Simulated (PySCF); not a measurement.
Gas-phase reaction: 2 SiHF ⇌ Si + H2 + SiF2

Energies from PySCF (xtb for GFN2), thermal terms from the rigid-rotor harmonic-oscillator model, ideal gas at 1 bar. † marks an energy on the PBE0/def2-TZVP geometry and frequencies; other levels use their own. CCSD(T) freezes the core. 6-31G* has spherical d functions here. Open shells (unrestricted): Si (multiplicity 3, electronic degeneracy 9); the rest are closed-shell singlets. GFN2 has no spin-polarisation term. Spin-orbit splitting is ignored; it lowers the true energy and changes the entropy of Si. SiHF: computed as isolated molecules; such fragments, hydroxides, amides, oligomers or adducts are transient or little studied in the gas. CCSD(T) isn't extrapolated to the basis-set limit; its ΔH°(298 K) is 114.7 kJ in def2-SVP and 123.8 kJ in def2-TZVPP. The harmonic model lacks anharmonicity and excited electronic states, which grow with temperature; levels with a mode under 35 cm⁻¹ are left out.

```csv
level,"ΔE electronic, kJ","ΔH°(298 K), kJ","ΔS°(298 K), J/K","ΔG°(1400 K), kJ"
CCSD(T)/def2-TZVPP†,124,124,78,3
GFN2-xTB,316,312,78,191
HF/6-31G*,54,53,78,-69
LDA/def2-TZVP†,167,168,78,47
ωB97M-V/def2-TZVP†,144,144,78,24
```
ΔH° is lowest at HF/6-31G* and highest at GFN2-xTB. No reference value is set beside these.
